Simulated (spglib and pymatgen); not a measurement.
**Yb5(Ge5Rh2)2 structure problem**

This cell was written in a non-standard basis with a shifted origin.

```yaml
crystal:
  lattice:
    - [13.02053, 13.02053, 0.00000]
    - [-13.02053, 0.00000, 4.37132]
    - [13.02053, 13.02053, 4.37132]
  atoms:
    - { symbol: Ge, position: [0.64228, 0.86058, 0.14935] }
    - { symbol: Ge, position: [0.88036, 0.72962, 0.28031] }
    - { symbol: Ge, position: [0.29516, 0.07624, 0.43369] }
    - { symbol: Ge, position: [0.70102, 0.18544, 0.82449] }
    - { symbol: Ge, position: [0.78436, 0.07084, 0.43909] }
    - { symbol: Ge, position: [0.55812, 0.18544, 0.82449] }
    - { symbol: Ge, position: [0.19066, 0.27380, 0.73613] }
    - { symbol: Ge, position: [0.33356, 0.27380, 0.73613] }
    - { symbol: Ge, position: [0.13098, 0.07084, 0.43909] }
    - { symbol: Ge, position: [0.59652, 0.38300, 0.12693] }
    - { symbol: Ge, position: [0.24940, 0.59866, 0.41127] }
    - { symbol: Ge, position: [0.00358, 0.58672, 0.42321] }
    - { symbol: Ge, position: [0.10732, 0.38840, 0.12153] }
    - { symbol: Ge, position: [0.43228, 0.87252, 0.13741] }
    - { symbol: Ge, position: [0.88810, 0.87252, 0.13741] }
    - { symbol: Ge, position: [0.01132, 0.72962, 0.28031] }
    - { symbol: Ge, position: [0.63638, 0.07624, 0.43369] }
    - { symbol: Ge, position: [0.45940, 0.58672, 0.42321] }
    - { symbol: Ge, position: [0.76070, 0.38840, 0.12153] }
    - { symbol: Ge, position: [0.25530, 0.38300, 0.12693] }
    - { symbol: Rh, position: [0.14623, 0.95624, 0.05369] }
    - { symbol: Rh, position: [0.97777, 0.00870, 0.00123] }
    - { symbol: Rh, position: [0.91391, 0.45054, 0.55939] }
    - { symbol: Rh, position: [0.46637, 0.50300, 0.50693] }
    - { symbol: Rh, position: [0.14053, 0.45054, 0.55939] }
    - { symbol: Rh, position: [0.42531, 0.95624, 0.05369] }
    - { symbol: Rh, position: [0.74545, 0.50300, 0.50693] }
    - { symbol: Rh, position: [0.75115, 0.00870, 0.00123] }
    - { symbol: Yb, position: [0.47135, 0.07996, 0.42997] }
    - { symbol: Yb, position: [0.83419, 0.72962, 0.78031] }
    - { symbol: Yb, position: [0.62101, 0.72962, 0.78031] }
    - { symbol: Yb, position: [0.42033, 0.37928, 0.13065] }
    - { symbol: Yb, position: [0.27067, 0.72962, 0.78031] }
    - { symbol: Yb, position: [0.94584, 0.22962, 0.78031] }
    - { symbol: Yb, position: [0.78081, 0.95293, 0.55700] }
    - { symbol: Yb, position: [0.05750, 0.72962, 0.78031] }
    - { symbol: Yb, position: [0.44584, 0.22962, 0.78031] }
    - { symbol: Yb, position: [0.11088, 0.50631, 0.00362] }
```

Q: Find the space group, the conventional cell and the occupied Wyckoff positions.

A: Tetragonal, point group 4/mmm, Pearson symbol tP38; the primitive cell holds 38 atoms. Sites, in one of the equivalent choices of origin:

Space group P4/mbm (No. 127); a = 13.021 Å, b = 13.021 Å, c = 4.371 Å, α = 90.00°, β = 90.00°, γ = 90.00°

| atom | site | symmetry | x | y | z |
|---|---|---|---|---|---|
| Yb | 2a | 4/m.. | 0.0000 | 0.0000 | 0.0000 |
| Yb | 4h | m.2m | 0.1752 | 0.3248 | 0.5000 |
| Yb | 4h | m.2m | 0.3883 | 0.1117 | 0.5000 |
| Ge | 4g | m.2m | 0.0655 | 0.4345 | 0.0000 |
| Ge | 8i | m.. | 0.2006 | 0.1565 | 0.0000 |
| Ge | 8j | m.. | 0.0027 | 0.1561 | 0.5000 |
| Rh | 8i | m.. | 0.0262 | 0.2471 | 0.0000 |

Coordinates from mp-1202636 of the Materials Project (computed, not measured). Worked out with spglib and pymatgen to 0.01 Å.
